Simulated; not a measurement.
# Convergence study of the k-point mesh for CsCl (P4mm, 2 atoms in the cell)

```
CsCl
1.0
    4.14060     0.00000     0.00000
    0.00000     4.14060     0.00000
    0.00000     0.00000     4.14060
Cs Cl
1 1
Direct
  0.00000   0.00000   0.01208
  0.50000   0.50000   0.50000
```

Computed with PBE (plane waves, PAW).

Base settings: basis.ecutwfc = 30.9 Ry; kpoints.mp_grid.grid = 6 6 6; hamiltonian.xc = pbe; hamiltonian.pseudopotentials = {kind: paw} (the program's default PAW files); scf.occupations.method = fermi_dirac; scf.occupations.width = 0.0015 Ry.

The second cell is the first with its lattice scaled by 0.98.

Only quantities that move along the ladder and can be compared are tabulated.

The count of work is k-points × plane waves × bands × iterations; it is no time. 

The starting cell has typed, rounded lattice constants, without a prior relaxation at this level. Its lattice was rescaled by up to half a per cent. One atom was moved a little off its site on purpose. The program's pressure includes its estimate of the finite-basis (Pulay) stress.

| kpoints.mp_grid.grid | free energy less the last step's (meV/atom) | energy of the compressed cell less the first (meV/atom) | pressure (GPa) | largest difference of a force vector from the last step's (eV/Å) | gap on the mesh (eV) | count of work / last |
|---|---|---|---|---|---|---|
| 2 2 2 | 60.05 | 30.18 | 1.60 | 0.016 | 5.180 | 0.015 |
| 3 3 3 | 2.73 | 18.49 | 0.81 | 0.001 | 5.211 | 0.015 |
| 4 4 4 | 0.22 | 17.99 | 0.78 | 0.000 | 5.214 | 0.044 |
| 5 5 5 | 0.02 | 17.95 | 0.78 | 0.000 | 5.214 | 0.044 |
| 6 6 6 | 0.00 | 17.95 | 0.78 | 0.000 | 5.214 | 0.099 |
| 7 7 7 | 0.00 | 17.95 | 0.78 | 0.000 | 5.214 | 0.099 |
| 8 8 8 | 0.00 | 17.95 | 0.78 | 0.000 | 5.214 | 0.19 |
| 9 9 9 | 0.00 | 17.95 | 0.78 | 0.000 | 5.214 | 0.19 |
| 10 10 10 | 0.00 | 17.95 | 0.78 | 0.000 | 5.214 | 0.31 |
| 12 12 12 | 0.00 | 17.95 | 0.78 | 0.000 | 5.214 | 0.48 |
| 13 13 13 | 0.00 | 17.95 | 0.78 | 0.000 | 5.214 | 0.48 |
| 14 14 14 | 0.00 | 17.95 | 0.78 | 0.000 | 5.214 | 0.71 |
| 16 16 16 | 0.00 | 17.95 | 0.78 | 0.000 | 5.214 | 1.0 |
| 17 17 17 | 0.00 | 17.95 | 0.78 | 0.000 | 5.214 | 1.0 |

Coarsest kpoints.mp_grid.grid that holds the forces within 0.01 eV/Å of the last step, with all finer ones: 3 3 3, at 0.015 of the last step's count of work; the step before is off by 0.016 eV/Å.

Coarsest kpoints.mp_grid.grid that holds the pressure within 0.5 GPa of the last step, with all finer ones: 3 3 3, at 0.015 of the last step's count of work; the step before is off by 0.82 GPa.

Coarsest kpoints.mp_grid.grid that holds the free energy within 1 meV/atom of the last step, with all finer ones: 4 4 4, at 0.044 of the last step's count of work; the step before is off by 2.7 meV/atom.

The energy difference between the two cells stays within 1 meV/atom of the last step's from 3 3 3 on, the total only from 4 4 4 on: much of the error is common to both cells and cancels.

Keys are those of the program.
